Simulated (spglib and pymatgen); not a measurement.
GdMg3: a form to analyse

Input:

```yaml
crystal:
  lattice:
    - [0.00000, 3.66368, 3.66368]
    - [3.66368, 0.00000, 3.66368]
    - [3.66368, 3.66368, 0.00000]
  atoms:
    - { symbol: Gd, position: [0.00000, 0.00000, 0.00000] }
    - { symbol: Mg, position: [0.75000, 0.75000, 0.75000] }
    - { symbol: Mg, position: [0.25000, 0.25000, 0.25000] }
    - { symbol: Mg, position: [0.50000, 0.50000, 0.50000] }
```

Task: Determine the space group and list the independent atoms.

Result: Cubic, point group m-3m, Pearson symbol cF16; the primitive cell holds 4 atoms. Sites, in one of the equivalent choices of origin:

Space group Fm-3m (No. 225); a = 7.327 Å, b = 7.327 Å, c = 7.327 Å, α = 90.00°, β = 90.00°, γ = 90.00°

```json
[
 {"atom": "Gd", "site": "4a", "symmetry": "m-3m", "x": "0.0000", "y": "0.0000", "z": "0.0000"},
 {"atom": "Mg", "site": "8c", "symmetry": "-43m", "x": "0.2500", "y": "0.2500", "z": "0.2500"},
 {"atom": "Mg", "site": "4b", "symmetry": "m-3m", "x": "0.5000", "y": "0.5000", "z": "0.5000"}
]
```

Coordinates from mp-20534 of the Materials Project (computed, not measured). Worked out with spglib and pymatgen to 0.01 Å.
